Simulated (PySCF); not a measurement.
All values below come from PBE-D3(BJ)/def2-TZVP // PBE0-D3(BJ)/def2-TZVP (PySCF). All species are isolated molecules in the gas phase. One relaxed conformer stands for a flexible species; it need not be the lowest. 

Reference species (SMILES): `[CH]Cl` (triplet; the order of the spin states depends on the level) (neutral, multiplicity 3).

```
Quantity                          Value
-----------------------------  --------
highest occupied spin orbital  -4.93 eV
```

Changed species: `[CH]S` (excited triplet; H–C–S–H torsion 98°) (X = mercapto, multiplicity 3; the reference has X = chloro, multiplicity 3).

Give the shifts of the highest occupied spin orbital.

the highest occupied spin orbital decreases by 0.08 eV, to -5.01 eV.
